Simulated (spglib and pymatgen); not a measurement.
## CeAgSn: one structure

A powder of CeAgSn is hexagonal.

Simulated powder pattern, Mo Kα, λ = 0.71073 Å (kinematic, ideal powder, no thermal factors, no anomalous dispersion; the 18 strongest lines at most, above 1 %, up to 2θ = 45°):

| 2θ (°) | I/Imax (%) |
|---|---|
| 11.13 | 7.9 |
| 14.39 | 100 |
| 17.03 | 77 |
| 18.61 | 16 |
| 21.08 | 7.4 |
| 22.37 | 30 |
| 25.33 | 6.6 |
| 27.23 | 21 |
| 28.25 | 30 |
| 28.26 | 9.2 |
| 29.73 | 15 |
| 30.68 | 7.2 |
| 33.18 | 5.5 |
| 34.46 | 9.5 |
| 36.73 | 8.0 |
| 37.52 | 12 |
| 37.53 | 7.3 |
| 40.75 | 5.7 |

Question: Assign Miller indices and find the cell.

Answer: Centring P, a = 4.7988 Å, b = 4.7988 Å, c = 7.7704 Å, α = 90.00°, β = 90.00°, γ = 120.00°. Lines: 11.13° (1 0 -1 1), 14.39° (1 0 -1 2), 17.03° (1 1 -2 0), 18.61° (1 0 -1 3), 21.08° (0004), 22.37° (2 0 -2 2), 25.33° (2 0 -2 3), 27.23° (1 1 -2 4), 28.25° (2 1 -3 2), 28.26° (1 0 -1 5), 29.73° (3 0 -3 0), 30.68° (2 1 -3 3), 33.18° (2 0 -2 5), 34.46° (2 2 -4 0), 36.73° (3 0 -3 4), 37.52° (3 1 -4 2), 37.53° (2 1 -3 5), 40.75° (2 2 -4 4). The structure behind the pattern has space group P6₃mc (No. 186); the lines alone need not fix it.

Structure: Materials Project mp-31420, relaxed with DFT. Analysis: spglib and pymatgen, 0.01 Å.
